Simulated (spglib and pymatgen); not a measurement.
Space group I4/mmm (No. 139); a = 4.383 Å, b = 4.383 Å, c = 9.229 Å, α = 90.00°, β = 90.00°, γ = 90.00°

| atom | site | symmetry | x | y | z |
|---|---|---|---|---|---|
| Zr | 4d | -4m2 | 0.0000 | 0.5000 | 0.2500 |
| Zr | 2b | 4/mmm | 0.0000 | 0.0000 | 0.5000 |
| Cd | 2a | 4/mmm | 0.0000 | 0.0000 | 0.0000 |

All Zr atoms are moved by 0.15 Å along [111], the rest is kept.

Q: Give the symmetry of the changed crystal and its independent sites.

A: Monoclinic, point group m (order 2, from 16), Pearson symbol mS8. (No energy is implied.) Sites in one of the equivalent settings:

Space group Cm (No. 8); a = b = 6.1979 Å, c = 5.5584 Å, α = γ = 90.00°, β = 123.88°

| atom | site | symmetry | x | y | z |
|---|---|---|---|---|---|
| Zr | 4b | 1 | 0.0000 | 0.2500 | 0.4730 |
| Zr | 2a | m | 0.0000 | 0.5000 | 0.9730 |
| Cd | 2a | m | 0.0000 | 0.0000 | 0.0000 |

Coordinates from mp-1188030 of the Materials Project (computed, not measured). (spglib and pymatgen; tolerance 0.01 Å.)
